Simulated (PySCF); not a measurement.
Gas-phase reaction: 4 H2SiO + 2 HCl = 2 SiCl + 2 H3SiOH + H2O2

Energies from PySCF, thermal terms from the rigid-rotor harmonic-oscillator model, ideal gas at 1 bar. S°(298 K) at PBE0/def2-TZVP differs from the NASA 1993 table for H2O2 (-8 J/mol/K); whether the harmonic model or the table's entry is off was not settled. † marks an energy on the PBE0/def2-TZVP geometry and frequencies; other levels use their own. CCSD(T) freezes the core. Open shells (unrestricted): SiCl (multiplicity 2, electronic degeneracy 4); the rest are closed-shell singlets. Spin-orbit splitting is ignored; it lowers the true energy and changes the entropy of SiCl. No R ln 2 is added for the mirror-image form of H2O2. H2SiO, H3SiOH: computed as isolated molecules; such fragments, hydroxides, amides, oligomers or adducts are transient or little studied in the gas. CCSD(T) isn't extrapolated to the basis-set limit; its ΔH°(298 K) is 127.7 kJ in def2-SVP and 173.3 kJ in def2-TZVPP. The harmonic model lacks anharmonicity and excited electronic states, which grow with temperature; levels with a mode under 35 cm⁻¹ are left out. Internal rotation in H3SiOH, H2O2 is treated as a harmonic vibration of one conformer, which makes the entropy rough. Warning, large T1 diagnostic: H2SiO (CCSD(T)/def2-SVP†).

| level | ΔE electronic, kJ | ΔH°(298 K), kJ | ΔS°(298 K), J/K | ΔG°(1000 K), kJ |
|---|---|---|---|---|
| BLYP/def2-TZVP† | 179 | 223 | -94 | 316 |
| CCSD(T)/def2-SVP† | 84 | 128 | -94 | 220 |
| M06-2X/def2-TZVP† | 81 | 125 | -94 | 218 |
| PBE0/def2-TZVP | 76 | 120 | -94 | 212 |
| r2SCAN/def2-TZVP† | 130 | 174 | -94 | 266 |
ΔH° is lowest at PBE0/def2-TZVP and highest at BLYP/def2-TZVP†. No reference value is set beside these.
